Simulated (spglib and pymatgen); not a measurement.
# PrCoGe$_{3}$ structure problem

```
CELL_PARAMETERS angstrom
     -2.15415     2.15415     4.92068
      2.15415    -2.15415     4.92068
      2.15415     2.15415    -4.92068
ATOMIC_POSITIONS crystal
  Pr 0.43237 0.43237 0.00000
  Co 0.76630 0.76630 0.00000
  Ge 0.17408 0.67408 0.50000
  Ge 0.67408 0.17408 0.50000
  Ge 0.99781 0.99781 0.00000
```

### Question
Compute the reciprocal basis b1, b2, b3 (a_i·b_j = 2π δ_ij).

### Answer
rows in 1/Å:
```
0.0000  1.4584  0.6384
1.4584  0.0000  0.6384
1.4584  1.4584  0.0000
```

Zone volume 2.716 Å⁻³.

### Question
How many irreducible k-points remain of a Γ-centred 12×12×12 mesh, with time reversal?

### Answer
163 of 1728.

The structure is the DFT-relaxed one (GGA, GGA+U or r2SCAN) of Materials Project entry mp-13125. By spglib and pymatgen, symprec 0.01 Å.
